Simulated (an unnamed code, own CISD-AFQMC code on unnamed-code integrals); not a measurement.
CNS, SMILES `[C-]#[N+][S+]` (lower triplet) (charge 1, multiplicity 3). The linear singlet lies higher and needs more than one determinant, so no gap is given.

Cartesian coordinates (Å):
```xyz
3

C     -1.3301    -0.0005     0.0000
N     -0.1074     0.0000     0.0000
S      1.4375     0.0005     0.0000
```
Charge +1, spin multiplicity 3.

Frozen-core correlation energies in cc-pVDZ at a geometry from B3LYP-D3(BJ)/def2-TZVP, on an HF energy of -489.43896 Ha (<S^2> = 2.05). Wave-function levels are from the unnamed code, the walk from an own CISD-AFQMC code on the unnamed code integrals (time step 0.005/Ha, trial state from CCSD amplitudes, largest double 0.07).

| level | correlation energy (mHa) |
|---|---|
| MP2 | -340.6 |
| CCSD | -371.1 |
| CCSD(T) | -387.9 |
| CCSDT(Q) | -390.7 |

Problem. What correlation energy does phaseless AFQMC give, and where does it lie among these levels?

Solution. -390.5 ± 0.4 mHa (one standard error). AFQMC minus each level: MP2 -49.9 mHa, CCSD -19.4 mHa, CCSD(T) -2.6 mHa, CCSDT(Q) +0.2 mHa.
